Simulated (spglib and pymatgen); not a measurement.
Space group Pmm2 (No. 25); a = 4.5992 Å, b = 4.9866 Å, c = 12.1183 Å, α = 90.00°, β = 90.00°, γ = 90.00°

```csv
atom,site,symmetry,x,y,z
Sr,1a,mm2,0.0000,0.0000,0.3606
Sr,1b,mm2,0.0000,0.5000,0.8648
Sr,1d,mm2,0.5000,0.5000,0.1351
Sr,1c,mm2,0.5000,0.0000,0.6377
Ga,1a,mm2,0.0000,0.0000,0.0738
Sn,1b,mm2,0.0000,0.5000,0.5774
Sn,1d,mm2,0.5000,0.5000,0.4221
Sn,1c,mm2,0.5000,0.0000,0.9284
```

Q: Do the factor-group analysis of the Γ-point phonons.

A: Point group mm2, 8 atoms in the primitive cell, 24 modes. Γ = 8A1 + 8B1 + 8B2. Acoustic: A1 + B1 + B2. IR active: 7A1 + 7B1 + 7B2. Raman active: 7A1 + 7B1 + 7B2. Silent: none. (Labels as in phonopy's character tables, standard setting.)

Q: Can this crystal be polar, piezoelectric or chiral, and how many independent tensor components has it?

A: 
```
Property                                                                               Result
------------------------  -------------------------------------------------------------------
Point group                                                                               mm2
Centre of inversion                                                                        no
Chiral (Sohncke) group                                                                     no
Spontaneous polarisation                                                allowed, components z
Dielectric tensor                                       3 independent; non-zero ε11, ε22, ε33
Piezoelectric tensor                          5 independent; non-zero d15, d24, d31, d32, d33
Elastic tensor            9 independent; non-zero C11, C12, C13, C22, C23, C33, C44, C55, C66
```

(Cartesian frame: a along x, b in the xy plane; Voigt indices.)

Structure: Materials Project mp-1218328, relaxed with DFT. By spglib and pymatgen, symprec 0.01 Å.
